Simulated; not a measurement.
**Mg on Ag(111): change of the work function**

Wanted: Δφ(θ) for Mg/Ag(111), starting from the fcc site.

Calculated with an electronic-structure code; plane-wave DFT, PBE, built-in PAW.

### 1. Set-up

The cell holds 4 atoms: 4 Ag. Cell: a = 2.892 Å, b = 2.892 Å, c = 25.084 Å, α = 90.0°, β = 90.0°, γ = 60.0°. Vacuum lies along c.

### 2. The clean slab

The bare slab comes first, as the zero from which every change is counted. The two lowest layers are held at bulk places and the upper ones relax. The dipole correction removes the false field that a one-sided slab makes across the periodic vacuum, so each face gets a flat vacuum level of its own.

File input.yaml:

```yaml
crystal:
  lattice:
    - [2.8920667351, 0.0, 0.0]
    - [1.4460333675, 2.504603262, 0.0]
    - [0.0, 0.0, 25.084087803]
  atoms:
    - { symbol: Ag, position: [0.0, 0.0, 0.3587931947] }
    - { symbol: Ag, position: [0.3333333333, 0.3333333333, 0.4529310649] }
    - { symbol: Ag, position: [0.6666666667, 0.6666666667, 0.5470689351] }
    - { symbol: Ag, position: [0.0, 0.0, 0.6412068053] }
kpoints:
  mp_grid: { grid: [12, 12, 1] }
hamiltonian:
  xc: pbe
scf:
  occupations: { method: fermi_dirac, width: 0.1 }
  convergence: { dr2_threshold: 1.0e-08 }
efield:
  axis: 3
  dipole_correction: true
  ramp_position: 0.97
  ramp_width: 0.06
relax:
  f_tol: 0.02
  max_steps: 60
  constraints: [{ sites: [0, 1] }]
output:
  write_potential: true
  write_density: true
  volumetric_format: npy
```

Started as:

```sh
$ dft run input.yaml --threads 4 --pin off --max-ram 12288MiB --backend cpu --events-out ev --progress --plain --runs-dir out
```

Numbers of over 12 decimals in the logs are rounded to 6 here.

Log:

```text
Engine: dft, aarch64-unknown-linux-gnu
Pseudopotentials: kind: paw
Pseudopotential: Ag, paw, valence charge 19, recommended cutoff 420 eV (normal), Ag.paw
Functional definition: PBE
  parameter kappa = 0.804
  parameter beta = 0.066725
  exchange = pbe_x(kappa = kappa, mu = beta*pi^2/3)
  correlation = pbe_c(beta = beta)
Crystal: 4 atoms, lattice volume = 181.696 Å³
Basis set: ecut = 420 eV, 3551 PW (Γ), exchange–correlation on 40×40×360 points (8 copies of the dense FFT grid, shifted against one another)
Bands: 46, of which v1, the nominal top of the filled ones, is band 38 counted from 1 (37 counted from 0)
Symmetry: 6 space group operations
k-points: 19 of 144 (time reversal used)
Non-local potential: Ag, projectors of the file, l = 0: 3, l = 1: 2, l = 2: 2, l = 3: 1
PAW form: soft (Blöchl's): semilocal exchange-correlation on the pseudo side does not see the compensation charge
PAW one-centre angular grid: Ag, 590 points (default); XC on 64 Gauss nodes
Initial density: superposition of atomic densities (neutral atoms: chi_scale 0, normalization atom), corrected by the library's trained network
Initial wavefunctions: pseudopotential atomic-orbital guess
Functional: x = pbe(κ = 0.804, μ = 0.219515), c = pbe(β = 0.066725)
SCF iter   1: F=—  HF=-30361.536039 eV  |F-HF|=—  |Δ(HF+E_count)|=         —  Δρ=1.43e-3  dr2=2.13e-2  ethr=1.77e-3  p=0.000 e·Å  D=4.57e-14 V/Å  ΔV_dip=-0.00 eV  dr2_dipole=1.51e-9  V_vac-E_F(+/−)=4.39/4.39 eV  ⟨swp⟩=7.4  Hψ=3672  notcnv=0  defer=12
efield: sawtooth ramp at fractional position 0.9700 (set: `efield.ramp_position`, or a place that a band, a saddle search or an elastic batch's reference lends), width 0.0600; the density the first Hamiltonian is built on has a dipole p = 0.000 e·Å; the dipole correction subtracts the counter field D = 4.57e-14 V/Å, which shifts the + side's vacuum level by -0.00 eV against the − side's; the planar-averaged density in the ramp window peaks in size at 3.3e-6 e/Å³
preconditioner: auto → LDOS  [metal: Δε(μ)=0.132 eV  Ē_g=9.346 eV  σ=0.100 eV  W_gap=0.32  n_scr=18 (ndim 8)  ℏωp=18.3 eV  f_vac=0.583  D(μ)=0.82/eV (n_scr^D=6)  β→1.0]
SCF iter   2: F=—  HF=-30361.540494 eV  |F-HF|=—  |Δ(HF+E_count)|=   4.46e-3  Δρ=1.71e-3  dr2=1.09e-2  ethr=2.80e-5  p=-0.000 e·Å  D=-9.70e-6 V/Å  ΔV_dip=0.00 eV  dr2_dipole=2.60e-10  V_vac-E_F(+/−)=4.43/4.43 eV  ⟨swp⟩=2.2  Hψ=1740  notcnv=0  defer=25
SCF iter   3: F=—  HF=-30361.538916 eV  |F-HF|=—  |Δ(HF+E_count)|=   1.58e-3  Δρ=5.15e-4  dr2=3.95e-4  ethr=1.43e-5  p=-0.000 e·Å  D=-2.40e-6 V/Å  ΔV_dip=0.00 eV  dr2_dipole=6.36e-10  V_vac-E_F(+/−)=4.45/4.45 eV  ⟨swp⟩=2.0  Hψ=1312  notcnv=0  defer=25
SCF iter   4: F=—  HF=-30361.538833 eV  |F-HF|=—  |Δ(HF+E_count)|=   8.26e-5  Δρ=7.08e-5  dr2=1.22e-5  ethr=5.20e-7  p=-0.000 e·Å  D=-1.66e-6 V/Å  ΔV_dip=0.00 eV  dr2_dipole=2.09e-10  V_vac-E_F(+/−)=4.45/4.45 eV  ⟨swp⟩=3.2  Hψ=1672  notcnv=0  defer=25
SCF iter   5: F=—  HF=-30361.538818 eV  |F-HF|=—  |Δ(HF+E_count)|=   1.50e-5  Δρ=2.65e-5  dr2=1.77e-6  ethr=1.60e-8  p=-0.000 e·Å  D=-4.26e-8 V/Å  ΔV_dip=0.00 eV  dr2_dipole=2.43e-12  V_vac-E_F(+/−)=4.45/4.45 eV  ⟨swp⟩=2.6  Hψ=1527  notcnv=0  defer=25
SCF iter   6: F=—  HF=-30361.538866 eV  |F-HF|=—  |Δ(HF+E_count)|=   4.84e-5  Δρ=9.20e-6  dr2=1.40e-7  ethr=2.33e-9  p=0.000 e·Å  D=9.11e-8 V/Å  ΔV_dip=-0.00 eV  dr2_dipole=3.10e-13  V_vac-E_F(+/−)=4.46/4.46 eV  ⟨swp⟩=2.1  Hψ=1220  notcnv=0  defer=25
SCF iter   7: F=—  HF=-30361.538866 eV  |F-HF|=—  |Δ(HF+E_count)|=   3.56e-8  Δρ=3.14e-6  dr2=2.09e-8  ethr=1.84e-10  p=0.000 e·Å  D=3.63e-8 V/Å  ΔV_dip=-0.00 eV  dr2_dipole=4.86e-13  V_vac-E_F(+/−)=4.46/4.46 eV  ⟨swp⟩=2.4  Hψ=1593  notcnv=0  defer=25
SCF iter   8: F=-30361.538866 eV  HF=-30361.538866 eV  |F-HF|=2.70e-9  |Δ(HF+E_count)|=   5.37e-9  Δρ=6.78e-7  dr2=5.63e-10  ethr=1.32e-11  p=-0.000 e·Å  D=-3.59e-9 V/Å  ΔV_dip=0.00 eV  dr2_dipole=3.26e-14  V_vac-E_F(+/−)=4.46/4.46 eV  ⟨swp⟩=8.7  Hψ=5215  notcnv=0
SCF 1 converged in 8 iterations: F = -30361.538866 eV  dr2 = 5.63e-10
  greatest PAW one-centre occupation: 1.000 electrons in one spin orbital (limit 2), on the Ag atom at site 1 (counted from 0), in its partial waves of l = 0
relax step   1: F+E_penalty+E_count = -30361.53886649 eV  Δ(F+E_penalty+E_count) = +0.000e0 eV  max|allowed force component| = 1.394e-1 eV/Å  Δτ_max = 0.0000 Å  (8 SCF iters, accepted)
Initial density: handed on by an earlier stage of this run
Initial wavefunctions: those handed on with the density
iter 1 solved again at ethr=1.65e-5 eV; its pass at ethr=3.10e-3 eV (dr2=1.25e-2 eV) is discarded
SCF iter   1: F=—  HF=-30361.545693 eV  |F-HF|=—  |Δ(HF+E_count)|=         —  Δρ=2.56e-3  dr2=1.12e-2  ethr=1.65e-5  p=-0.000 e·Å  D=-2.39e-8 V/Å  ΔV_dip=0.00 eV  dr2_dipole=8.08e-5  V_vac-E_F(+/−)=4.45/4.45 eV  ⟨swp⟩=2.0  Hψ=3443  notcnv=0  defer=33
efield: sawtooth ramp at fractional position 0.9700 (set: `efield.ramp_position`, or a place that a band, a saddle search or an elastic batch's reference lends), width 0.0600; the density the first Hamiltonian is built on has a dipole p = -0.000 e·Å; the dipole correction subtracts the counter field D = -2.39e-8 V/Å, which shifts the + side's vacuum level by +0.00 eV against the − side's; the planar-averaged density in the ramp window peaks in size at 6.5e-7 e/Å³
preconditioner: auto → LDOS  [metal: Δε(μ)=0.209 eV  Ē_g=9.267 eV  σ=0.100 eV  W_gap=0.48  n_scr=18 (ndim 8)  ℏωp=18.3 eV  f_vac=0.579  D(μ)=0.92/eV (n_scr^D=6)  β→1.0]
SCF iter   2: F=—  HF=-30361.545710 eV  |F-HF|=—  |Δ(HF+E_count)|=   1.70e-5  Δρ=2.20e-3  dr2=1.62e-2  ethr=1.47e-5  p=0.001 e·Å  D=1.26e-3 V/Å  ΔV_dip=-0.03 eV  dr2_dipole=1.53e-3  V_vac-E_F(+/−)=4.40/4.43 eV  ⟨swp⟩=2.1  Hψ=1485  notcnv=0  defer=33
SCF iter   3: F=—  HF=-30361.542220 eV  |F-HF|=—  |Δ(HF+E_count)|=   3.49e-3  Δρ=4.16e-4  dr2=3.20e-4  ethr=1.47e-5  p=-0.002 e·Å  D=-1.87e-3 V/Å  ΔV_dip=0.05 eV  dr2_dipole=4.02e-5  V_vac-E_F(+/−)=4.49/4.44 eV  ⟨swp⟩=2.0  Hψ=1399  notcnv=0  defer=33
SCF iter   4: F=—  HF=-30361.542196 eV  |F-HF|=—  |Δ(HF+E_count)|=   2.40e-5  Δρ=2.30e-4  dr2=1.11e-4  ethr=4.21e-7  p=-0.001 e·Å  D=-1.01e-3 V/Å  ΔV_dip=0.03 eV  dr2_dipole=2.24e-7  V_vac-E_F(+/−)=4.47/4.44 eV  ⟨swp⟩=2.2  Hψ=1528  notcnv=0  defer=33
SCF iter   5: F=—  HF=-30361.542168 eV  |F-HF|=—  |Δ(HF+E_count)|=   2.84e-5  Δρ=3.25e-5  dr2=3.43e-6  ethr=1.46e-7  p=-0.001 e·Å  D=-1.14e-3 V/Å  ΔV_dip=0.03 eV  dr2_dipole=7.57e-7  V_vac-E_F(+/−)=4.47/4.44 eV  ⟨swp⟩=2.0  Hψ=1327  notcnv=0  defer=33
SCF iter   6: F=—  HF=-30361.542212 eV  |F-HF|=—  |Δ(HF+E_count)|=   4.44e-5  Δρ=1.26e-5  dr2=3.00e-7  ethr=4.51e-9  p=-0.001 e·Å  D=-1.17e-3 V/Å  ΔV_dip=0.03 eV  dr2_dipole=8.95e-9  V_vac-E_F(+/−)=4.47/4.44 eV  ⟨swp⟩=2.0  Hψ=1297  notcnv=0  defer=33
SCF iter   7: F=—  HF=-30361.542212 eV  |F-HF|=—  |Δ(HF+E_count)|=   9.42e-8  Δρ=3.85e-6  dr2=3.53e-8  ethr=3.94e-10  p=-0.001 e·Å  D=-1.17e-3 V/Å  ΔV_dip=0.03 eV  dr2_dipole=3.57e-12  V_vac-E_F(+/−)=4.47/4.44 eV  ⟨swp⟩=2.0  Hψ=1501  notcnv=0  defer=33
SCF iter   8: F=-30361.542212 eV  HF=-30361.542212 eV  |F-HF|=3.05e-9  |Δ(HF+E_count)|=   2.53e-8  Δρ=8.96e-7  dr2=1.20e-9  ethr=1.32e-11  p=-0.001 e·Å  D=-1.16e-3 V/Å  ΔV_dip=0.03 eV  dr2_dipole=2.29e-11  V_vac-E_F(+/−)=4.47/4.44 eV  ⟨swp⟩=9.0  Hψ=5321  notcnv=0
SCF 2 converged in 8 iterations: F = -30361.542212 eV  dr2 = 1.20e-9
relax step   2: F+E_penalty+E_count = -30361.54221216 eV  Δ(F+E_penalty+E_count) = -3.346e-3 eV  max|allowed force component| = 5.879e-2 eV/Å  Δτ_max = 0.1208 Å  (8 SCF iters, accepted)
SCF iter   1: F=—  HF=-30361.543977 eV  |F-HF|=—  |Δ(HF+E_count)|=         —  Δρ=9.71e-4  dr2=1.77e-3  ethr=2.01e-5  p=-0.001 e·Å  D=-1.16e-3 V/Å  ΔV_dip=0.03 eV  dr2_dipole=5.25e-5  V_vac-E_F(+/−)=4.48/4.45 eV  ⟨swp⟩=3.8  Hψ=2048  notcnv=0  defer=33
efield: sawtooth ramp at fractional position 0.9700 (set: `efield.ramp_position`, or a place that a band, a saddle search or an elastic batch's reference lends), width 0.0600; the density the first Hamiltonian is built on has a dipole p = -0.001 e·Å; the dipole correction subtracts the counter field D = -1.16e-3 V/Å, which shifts the + side's vacuum level by +0.03 eV against the − side's; the planar-averaged density in the ramp window peaks in size at 7.8e-7 e/Å³
preconditioner: auto → LDOS  [metal: Δε(μ)=0.206 eV  Ē_g=9.288 eV  σ=0.100 eV  W_gap=0.47  n_scr=18 (ndim 8)  ℏωp=18.3 eV  f_vac=0.581  D(μ)=0.89/eV (n_scr^D=6)  β→1.0]
SCF iter   2: F=—  HF=-30361.544031 eV  |F-HF|=—  |Δ(HF+E_count)|=   5.33e-5  Δρ=9.28e-4  dr2=2.53e-3  ethr=2.33e-6  p=-0.002 e·Å  D=-1.70e-3 V/Å  ΔV_dip=0.04 eV  dr2_dipole=3.84e-5  V_vac-E_F(+/−)=4.50/4.46 eV  ⟨swp⟩=2.7  Hψ=1897  notcnv=0  defer=33
SCF iter   3: F=—  HF=-30361.543457 eV  |F-HF|=—  |Δ(HF+E_count)|=   5.73e-4  Δρ=1.90e-4  dr2=6.10e-5  ethr=2.33e-6  p=-0.001 e·Å  D=-6.14e-4 V/Å  ΔV_dip=0.02 eV  dr2_dipole=4.87e-6  V_vac-E_F(+/−)=4.47/4.45 eV  ⟨swp⟩=2.0  Hψ=1396  notcnv=0  defer=33
SCF iter   4: F=—  HF=-30361.543444 eV  |F-HF|=—  |Δ(HF+E_count)|=   1.35e-5  Δρ=8.92e-5  dr2=1.40e-5  ethr=8.03e-8  p=-0.001 e·Å  D=-8.67e-4 V/Å  ΔV_dip=0.02 eV  dr2_dipole=8.57e-9  V_vac-E_F(+/−)=4.47/4.45 eV  ⟨swp⟩=2.5  Hψ=1546  notcnv=0  defer=33
SCF iter   5: F=—  HF=-30361.543441 eV  |F-HF|=—  |Δ(HF+E_count)|=   2.96e-6  Δρ=1.46e-5  dr2=9.74e-7  ethr=1.84e-8  p=-0.001 e·Å  D=-8.27e-4 V/Å  ΔV_dip=0.02 eV  dr2_dipole=2.55e-7  V_vac-E_F(+/−)=4.47/4.45 eV  ⟨swp⟩=2.0  Hψ=1332  notcnv=0  defer=33
SCF iter   6: F=—  HF=-30361.543462 eV  |F-HF|=—  |Δ(HF+E_count)|=   2.13e-5  Δρ=4.76e-6  dr2=6.36e-8  ethr=1.28e-9  p=-0.001 e·Å  D=-8.00e-4 V/Å  ΔV_dip=0.02 eV  dr2_dipole=9.83e-9  V_vac-E_F(+/−)=4.47/4.45 eV  ⟨swp⟩=2.0  Hψ=1200  notcnv=0  defer=33
SCF iter   7: F=—  HF=-30361.543462 eV  |F-HF|=—  |Δ(HF+E_count)|=   2.79e-8  Δρ=1.89e-6  dr2=1.05e-8  ethr=1.32e-11  p=-0.001 e·Å  D=-7.97e-4 V/Å  ΔV_dip=0.02 eV  dr2_dipole=1.56e-11  V_vac-E_F(+/−)=4.47/4.45 eV  ⟨swp⟩=9.1  Hψ=5612  notcnv=0
SCF iter   8: F=-30361.543462 eV  HF=-30361.543462 eV  |F-HF|=1.14e-9  |Δ(HF+E_count)|=   4.16e-9  Δρ=4.66e-7  dr2=2.72e-10  ethr=1.32e-11  p=-0.001 e·Å  D=-7.96e-4 V/Å  ΔV_dip=0.02 eV  dr2_dipole=1.28e-13  V_vac-E_F(+/−)=4.47/4.45 eV  ⟨swp⟩=8.2  Hψ=5047  notcnv=0
SCF 3 converged in 8 iterations: F = -30361.543462 eV  dr2 = 2.72e-10
relax step   3: F+E_penalty+E_count = -30361.54346218 eV  Δ(F+E_penalty+E_count) = -1.250e-3 eV  max|allowed force component| = 3.526e-3 eV/Å  Δτ_max = 0.0437 Å  (8 SCF iters, accepted)
NSCF: frozen V_eff on 19 k-points
the band table was solved once a step of the walk had ended and its energy, with any forces and stress, was formed, with the checks that follow a solve (4634 applications of the Hamiltonian). They found nothing against the state; the energy, forces and stress were not computed again (output.eigenvalues in the input reference)
SCF converged after 8 iterations
Free energy (F): -30361.543462 eV
Harris-Foulkes:  -30361.543462 eV  (|F-HF|=1.14e-9)
Internal energy: -30361.511446 eV  (E = F + TS)
E sigma→0 (E₀):  -30361.527454 eV
Entropy (-TS):   -0.032016 eV (-8.004 meV/atom)
Fermi energy:    3.774940 eV
Dipole field:    D = -0.000797 V/Å  (p = -0.000800 e·Å, saw-weighted, corrected)
Work function:   Φ+ = 4.4694 eV   Φ− = 4.4494 eV
Levels:          The Fermi level and band energies are counted from a zero that moves with the ramp; work functions are not
--- Per-component energies (eV) ---
  E_band       = -1960.547772
  E_kinetic    = 2109.099074
  E_local      = -128020.276721  (includes V_loc(G=0)·N_el)
  E_nonlocal   = 320.756909
  E_hartree    = 63107.808712
  E_xc         = -738.272181
  E_vxc        = -937.843934  (∫ρ·V_xc dr)
  E_paw        = -15609.056264  (= ΣΔE_a)
  E_vpaw       = -1647.903651  (= ΣTr[D̂ρ^β])
  E_aug_tail   = 0.001306  (compensation charges beyond the density's cutoff)
  E_efield     = 0.000000  (sawtooth field / dipole correction)
  E_vefield    = 0.001582  (∫n·V_field dr)
  E_ewald      = 48468.427718
  E_smearing   = -0.032016  (= −TS)
  E_closure    = -0.000000  (closes the sum)
  Σ components = -30361.543462   (vs F -30361.543462, Δ=0.00e0)
--- Forces (eV/Å), atoms counted from 1 ---
  atom   1  Ag    -0.00000000     0.00000000    -0.13252267
  atom   2  Ag     0.00000000    -0.00000000     0.12981901
  atom   3  Ag    -0.00000000    -0.00000000     0.00352623
  atom   4  Ag    -0.00000000     0.00000000    -0.00082127
  max |Σ_I F_I| component: 1.31e-6 eV/Å
--- Band table (eV; the first three rows and the last of 19) ---
  k-point 0: bands = [... 34 lower, 0.3804, 0.4880, 0.4880, 0.7234, 0.7234, 2.7357, 3.9494, 7.7601, ... 4 higher]
  k-point 1: bands = [... 34 lower, 0.3192, 0.4035, 0.4876, 0.7293, 1.0045, 3.0032, 4.3438, 7.8970, ... 4 higher]
  k-point 2: bands = [... 34 lower, 0.1786, 0.4121, 0.4831, 0.7430, 1.5725, 3.6517, 5.3129, 8.3086, ... 4 higher]
  k-point 18: bands = [... 34 lower, 0.6631, 0.6714, 7.1502, 7.3285, 7.3357, 8.0731, 8.0825, 8.4313, ... 4 higher]
--- Relaxed structure (3 steps of the walk, 3 accepted, 0 SCFs on fresh bases) ---
  F+E_penalty+E_count = -30361.54346218 eV   max|allowed force component| = 3.526e-3 eV/Å
  atoms:
    - { symbol: Ag, position: [0.0, 0.0, 0.3587931947] }
    - { symbol: Ag, position: [0.333333, 0.333333, 0.452931] }
    - { symbol: Ag, position: [0.666667, 0.666667, 0.548158] }
    - { symbol: Ag, position: [2.5445411143007138e-18, -1.1400014308197316e-18, 0.644283] }
```

Wall time 11 s (4 threads of Arm Neoverse V1, shared host); peak memory 0.51 GiB; 41 s of CPU time.

Relaxation path:

| step | energy less that of the first step (eV) | largest force component (eV/Å) |
| --- | --- | --- |
| 1 | 0.0000 | 0.1394 |
| 2 | -0.0033 | 0.0588 |
| 3 | -0.0046 | 0.0035 |

Forces are held to the 6 operations that the run works with; a distortion that breaks them can't arise in this run.

The atoms that moved most (Å):

| atom | dx | dy | dz | length |
| --- | --- | --- | --- | --- |
| Ag4 | 0.000 | 0.000 | 0.077 | 0.077 |
| Ag3 | 0.000 | 0.000 | 0.027 | 0.027 |

The relaxed structure:

```cif
data_structure
_symmetry_space_group_name_H-M 'P 1'
_symmetry_Int_Tables_number 1
_cell_length_a 2.8921
_cell_length_b 2.8921
_cell_length_c 25.0841
_cell_angle_alpha 90.000
_cell_angle_beta 90.000
_cell_angle_gamma 60.000
_cell_volume 181.70
loop_
_atom_site_label
_atom_site_type_symbol
_atom_site_fract_x
_atom_site_fract_y
_atom_site_fract_z
_atom_site_occupancy
Ag1 Ag 0.00000 0.00000 0.35879 1
Ag2 Ag 0.33333 0.33333 0.45293 1
Ag3 Ag 0.66667 0.66667 0.54816 1
Ag4 Ag 0.00000 0.00000 0.64428 1
```

This step gave:

| Property | Result |
| --- | --- |
| energy at zero smearing | -30361.5275 eV |
| work function, upper face | 4.469 eV |
| dipole along the normal | -8.00e-4 e·Å |

Running mean over 2.361 Å of the planar mean; the ramp of the sawtooth is left out. Electron's electrostatic potential energy less the Fermi level against z:

| z (Å) | electron's electrostatic potential energy less the Fermi level (eV) |
| --- | --- |
| 3.5 | 4.45 |
| 4.0 | 4.45 |
| 4.5 | 4.45 |
| 5.0 | 4.44 |
| 5.5 | 4.43 |
| 6.0 | 4.38 |
| 6.5 | 4.19 |
| 7.0 | 3.48 |
| 7.5 | 1.20 |
| 8.0 | -2.25 |
| 8.5 | -4.95 |
| 9.0 | -5.85 |
| 9.5 | -6.00 |
| 10.0 | -6.03 |
| 10.5 | -6.04 |
| 11.0 | -6.05 |
| 11.5 | -6.03 |
| 12.0 | -5.92 |
| 12.5 | -5.85 |
| 13.0 | -5.89 |
| 13.5 | -5.99 |
| 14.0 | -5.97 |
| 14.5 | -5.78 |
| 15.0 | -5.68 |
| 15.5 | -5.78 |
| 16.0 | -5.86 |
| 16.5 | -5.38 |
| 17.0 | -3.28 |
| 17.5 | 0.148 |
| 18.0 | 2.97 |
| 18.5 | 4.08 |
| 19.0 | 4.36 |
| 19.5 | 4.44 |
| 20.0 | 4.46 |
| 20.5 | 4.47 |
| 21.0 | 4.47 |
| 21.5 | 4.47 |
| 22.0 | 4.47 |

The relaxation took 3 steps and lowered the energy by 0.0046 eV; the largest force on the free atoms ends at 0.0035 eV/Å.

The work function of the upper face is 4.47 eV.

(Continued in part 2 of 5.)

[Logs are printed without paths, hosts, clocks, repeated set-up lines and the standing remarks that a program may print on its own settings, such as how far it seeks lower states.]

[Hosts, paths, dates, database ids (printed as entryN), source tags and the programs' standing remarks are cut or masked in the printed files.]

[Maps of the electrostatic potential energy from the program leave out the sawtooth potential of an applied field or a dipole correction, so their vacuum need not be flat; planar profiles and work functions include it.]
